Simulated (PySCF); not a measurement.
Gas-phase reaction: 6 AlClF₂ → 2 Al₂F₆ + Cl₂ + 2 AlCl₂

Energies from PySCF, thermal terms from the rigid-rotor harmonic-oscillator model, ideal gas at 1 bar. Table values come from the NASA 1993 polynomials. After a fit of one offset per element over all species, the range-separated, M06-2X, PBE0/def2-QZVP and CCSD(T)/def2-TZVPP enthalpies, where run, lie to one side of the table for Al₂F₆ (+36 kJ/mol), AlCl₂ (+44 kJ/mol): a fault of the table's entry, another state or a shared error of the levels is possible; this was not checked at source. S°(298 K) at PBE0/def2-TZVP differs from the NASA 1993 table for Al₂F₆ (+7 J/mol/K); whether the harmonic model or the table's entry is off was not settled. † marks an energy on the PBE0/def2-TZVP geometry and frequencies; other levels use their own. CCSD(T) freezes the core. 6-31G* has spherical d functions here. Open shells (unrestricted): AlCl₂ (multiplicity 2); the rest are closed-shell singlets. B3LYP is the form with VWN-RPA correlation. For this reaction the table lies outside the span of B3LYP, M06-2X, MP2, PBE0, r2SCAN, ωB97M-V, ωB97X-V in their largest bases here; which side is off was not settled. CCSD(T) isn't extrapolated to the basis-set limit. The harmonic model lacks anharmonicity and excited electronic states, which grow with temperature; levels with a mode under 35 cm⁻¹ are left out. Soft modes under 120 cm⁻¹ make the harmonic entropy rough for Al₂F₆. The table's entry may be an old estimate for AlClF₂, Al₂F₆, AlCl₂ (not checked at source).

| level | ΔH°(298 K), kJ | minus table | ΔG°(600 K), kJ |
|---|---|---|---|
| table | 167.0 | - | 291.7 |
| B3LYP/def2-TZVP† | 329.7 | 162.7 | 448.9 |
| CCSD(T)/def2-SVP† | 253.2 | 86.2 | 372.4 |
| HF/6-31G* | 222.4 | 55.4 | 346.0 |
| HF/def2-TZVP† | 295.1 | 128.1 | 414.3 |
| M06-2X/def2-TZVP† | 266.2 | 99.2 | 385.4 |
| PBE/def2-SVP | 225.5 | 58.5 | 343.2 |
| PBE0/def2-TZVP | 305.5 | 138.5 | 424.8 |
| LDA/def2-TZVP† | 254.8 | 87.8 | 374.0 |
